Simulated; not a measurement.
Output of an unnamed-code run (abridged):

```
WARN output.stress: scf.convergence.dr2_threshold = 1e-7 eV (the SCF's general default) is looser than the 4e-10 eV advised for a printed stress (1e-10 eV for …
WARN output.stress: scf.exx.energy_threshold = 1e-6 eV is looser than the 4e-8 eV advised for a stress under a hybrid functional (1e-8 eV for each atom of the …
WARN dft: RAYON_NUM_THREADS=1 ignored (pool sized by the plan → 1); use --threads N
Pseudopotentials: kind: paw
Pseudopotential: La, paw, valence charge 11
Pseudopotential: H, paw, valence charge 1
Crystal: 4 atoms, lattice volume = 44.084 Å³
Basis set: ecut = 420.4159175005146 eV, 855 PW (Γ), exchange–correlation on 60×60×60 points (8 copies of the dense FFT grid, shifted against one another)
Bands: 11, of which v1, the nominal top of the filled ones, is band 7 counted from 1 (6 counted from 0)
Symmetry: 16 space group operations
Space group: I4/mmm (ITA 139), of the structure as read, at distance tolerance 3.5e-5 Å
k-points: 59 of 512
PAW frozen core: La, regenerated for the run's functional, and the local potential with it
Initial density: superposition of atomic densities (neutral atoms: chi_scale 0, normalization atom), corrected by the library's trained network
Initial wavefunctions: pseudopotential atomic-orbital guess
Eigensolver: davidson
Functional: x = pbe(κ = 0.804, μ = 0.2195149727645171), c = pbe(β = 0.06672455060314922), warm-up for x = pbe(κ = 0.804, μ = 0.2195149727645171) + 0.25 (exact − pbe) at short range (hse, ω = 0.20786987370883472 Å⁻¹), c = pbe(β = [...]
   [... inner SCF lines left out ...]
SCF 1 stopped early in 3 iterations: F = -6299.976019 eV  dr2 = 1.90e-5
Functional: x = pbe(κ = 0.804, μ = 0.2195149727645171) + 0.25 (exact − pbe) at short range (hse, ω = 0.20786987370883472 Å⁻¹), c = pbe(β = 0.06672455060314922); HSE06 as pw.x's `hse` composes it (authors' and Libxc's form: `xc: wpbeh`)
Exchange kernel: α = 0.2500, screened, ω = 0.2079 Å⁻¹, Wigner–Seitz truncation, v(0) = 1046.9303 eV·Å³, q-mesh 8×8×8, nearest image of the exchange supercell L = 30.27 Å, pair-density grid 15×15×15, without the augmentation charges, whose exchange [...]
SCF 2 stopped early in 7 iterations: F = -6304.822198 eV  dr2 = 5.11e-7
hybrid outer 1: dexx = +1.331e-2 eV, tail = 2.60e-5 eV
Exchange kernel: α = 0.2500, screened, ω = 0.2079 Å⁻¹, Wigner–Seitz truncation, v(0) = 1046.9303 eV·Å³, q-mesh 8×8×8, nearest image of the exchange supercell L = 30.27 Å, pair-density grid 15×15×15, without the augmentation charges, whose exchange [...]
SCF 3 converged in 4 iterations: F = -6304.821880 eV  dr2 = 5.35e-9
hybrid outer 2: dexx = +5.359e-7 eV, tail = 1.91e-8 eV, Δε = 4.98e-3 eV (about 1.58e-4 eV left of the loop's levels)
hybrid SCF converged: 2 outer / 11 inner (+3 warm-up), last move |dexx| = 5.36e-7 eV, tail = 1.91e-8 eV
Stability not checked (fock_operator)
Free energy (F): -6304.821880 eV
Frozen-core exchange: fock
Harris-Foulkes:  -6304.821880 eV  (|F-HF|=1.27e-11)
Internal energy: -6304.821880 eV  (E = F + TS)
E sigma→0 (E₀):  -6304.821880 eV
Fermi energy:    9.895823 eV
--- Per-component energies (eV) ---
  E_band       = -70.846676
  E_kinetic    = 231.096312
  E_local      = -330.871536  (includes V_loc(G=0)·N_el)
  E_nonlocal   = 98.035393
  E_hartree    = 98.687900
  E_xc         = -135.300758
  E_vxc        = -147.325384  (∫ρ·V_xc dr)
  E_exx        = -27.214021  (= α·E_x^exact, valence–valence)
  E_paw        = -5426.526129  (= ΣΔE_a)
  E_vpaw       = -64.725711  (= ΣTr[D̂ρ^β])
  E_aug_tail   = -0.003441  (compensation charges beyond the density's cutoff)
  E_ewald      = -812.555539
  E_core_change = -0.170062  (= ΣΔE_core)
  E_smearing   = -0.000000  (= −TS)
  E_closure    = 0.000001  (closes the sum)
  Σ components = -6304.821880   (vs F -6304.821880, Δ=9.09e-13)
--- Forces (eV/Å), atoms counted from 1 ---
  atom   1  La    -0.00000000     0.00000000    -0.00000000
   [... zero for the other atoms too ...]
  max |Σ_I F_I| component: 8.13e-20 eV/Å
--- Stress (GPa, compression-positive) ---
       -1.953259       0.000000       0.000000
        0.000000      -1.953259       0.000000
       -0.000000      -0.000000      -2.728720
  P = ⅓ Tr σ = -2.2117 GPa (-22.117 kbar)
  The stress holds the Pulay correction. Without it, at fixed plane waves, as pw.x and ABINIT print it: P = -2.3112 GPa
--- Band table (eV; the first three rows and the last of 59) ---
  k-point 0: bands = ["-25.9234", "-8.0417", "-7.9617", "-7.9617", "1.2143", "7.1273", "9.3930", "10.4758", "11.5402", "11.5402", "13.1121"]
  k-point 1: bands = ["-25.8936", "-8.1909", "-8.0751", "-8.0495", "1.8113", "6.2995", "9.1749", "10.8790", "11.5046", "12.4713", "12.5150"]
  k-point 2: bands = ["-25.8214", "-8.6423", "-8.2544", "-8.1557", "3.1642", "5.0223", "7.7455", "11.7624", "11.9728", "12.6123", "13.6288"]
  k-point 58: bands = ["-25.7967", "-9.1465", "-8.1711", "-8.1711", "4.2180", "4.6280", "5.9792", "13.4862", "13.4862", "13.7959", "13.8544"]
```

The structure:

```
CELL_PARAMETERS angstrom
     -1.89171     1.89171     3.07970
      1.89171    -1.89171     3.07970
      1.89171     1.89171    -3.07970
ATOMIC_POSITIONS crystal
  La 0.00000 0.00000 0.00000
  H  0.75000 0.25000 0.50000
  H  0.25000 0.75000 0.50000
  H  0.50000 0.50000 0.00000
```

Task: Reconstruct the input of this run.

Result: Other spellings and defaults could give the same log, and not every line can be read from it. The input that was run (DFT, HSE06, plane waves, default PAW files made with PBE):

Input for the unnamed code:
```yaml
crystal:
  lattice:
    - [-1.891711, 1.891711, 3.079696]
    - [1.891711, -1.891711, 3.079696]
    - [1.891711, 1.891711, -3.079696]
  atoms:
    - { symbol: La, position: [0.000000, 0.000000, 0.000000] }
    - { symbol: H, position: [0.750000, 0.250000, 0.500000] }
    - { symbol: H, position: [0.250000, 0.750000, 0.500000] }
    - { symbol: H, position: [0.500000, 0.500000, 0.000000] }
basis:
  ecutwfc: 30.9 Ry
kpoints:
  mp_grid: { grid: [8, 8, 8] }
hamiltonian:
  xc: hse06
  pseudopotentials: { kind: paw }
scf:
  occupations: { method: gaussian, width: 0.0015 Ry }
output:
  forces: true
  eigenvalues: true
  stress: true
```

The starting cell comes from a database of computed structures (which also holds hypothetical and non-ambient phases and stackings), without a prior relaxation at this level. Its lattice was rescaled by a random factor within 2.5 % of one. The unnamed code's pressure includes its estimate of the finite-basis (Pulay) stress.

The unnamed code is a first-principles code.
